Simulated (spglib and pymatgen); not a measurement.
Pr$_{2}$MgPtO$_{6}$: a form to analyse

Space group P2₁/c (No. 14); a = 5.5479 Å, b = 5.7700 Å, c = 9.6646 Å, α = 90.00°, β = 124.84°, γ = 90.00°

```
atom  site  symmetry       x       y       z
----  ----  --------  ------  ------  ------
Pr      4e         1  0.2350  0.4411  0.2505
Mg      2d        -1  0.5000  0.0000  0.5000
Pt      2a        -1  0.0000  0.0000  0.0000
O       4e         1  0.3437  0.0297  0.2481
O       4e         1  0.1461  0.2062  0.4485
O       4e         1  0.7526  0.2021  0.0497
```

### Question
Treat the ions as point charges Pr +3, Mg +2, Pt +4, O -2: what are the Madelung potentials and the lattice sum per formula unit?

### Answer
Ewald energy -330.63 eV per Pr2MgPtO6 (-31901 kJ/mol). Potentials: Pr (4e) -28.52 V, Mg (2d) -28.24 V, Pt (2a) -41.86 V, O (4e at 0.344, 0.030, 0.248) 22.33 V, O (4e at 0.146, 0.206, 0.448) 22.07 V, O (4e at 0.753, 0.202, 0.050) 22.14 V (zero of potential: the cell average). This is the point-charge term alone, without repulsion, polarisation or covalency.

The structure is the DFT-relaxed one (GGA, GGA+U or r2SCAN) of Materials Project entry mp-1209742. Analysis: spglib and pymatgen, 0.01 Å.
